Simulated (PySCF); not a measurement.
Ligand exchange on a metal centre used in film growth or etching (Sc N(CH3)2-Br). All species are isolated molecules in the gas phase. One relaxed conformer stands for each flexible species; it need not be the lowest.

All values below come from TPSSh-D3(BJ)/def2-TZVP // PBE-D3(BJ)/def2-SVP in PySCF 2.14.0. 

```json
[
 {"species": "1 of 3 N(CH3)2 replaced by Br ([Sc(N(CH3)2)2(Br)])", "mean distance from the central atom to its bonded neighbours (Å)": "2.465", "LUMO (eV)": "-1.94", "charge on the central atom (Mulliken) (e)": "?", "HOMO–LUMO gap (eV)": "?"},
 {"species": "2 of 3 N(CH3)2 replaced by Br ([Sc(N(CH3)2)(Br)2])", "mean distance from the central atom to its bonded neighbours (Å)": "?", "LUMO (eV)": "-2.75", "charge on the central atom (Mulliken) (e)": "1.07", "HOMO–LUMO gap (eV)": "3.65"},
 {"species": "3 of 3 N(CH3)2 replaced by Br ([Sc(Br)3])", "mean distance from the central atom to its bonded neighbours (Å)": "2.425", "LUMO (eV)": "-3.73", "charge on the central atom (Mulliken) (e)": "1.09", "HOMO–LUMO gap (eV)": "4.20"}
]
```

Task: Fill in the missing entries.

Result: 
- 1 of 3 N(CH3)2 replaced by Br ([Sc(N(CH3)2)2(Br)]), charge on the central atom (Mulliken) (e): 1.05
- 1 of 3 N(CH3)2 replaced by Br ([Sc(N(CH3)2)2(Br)]), HOMO–LUMO gap (eV): 3.70
- 2 of 3 N(CH3)2 replaced by Br ([Sc(N(CH3)2)(Br)2]), mean distance from the central atom to its bonded neighbours (Å): 2.575
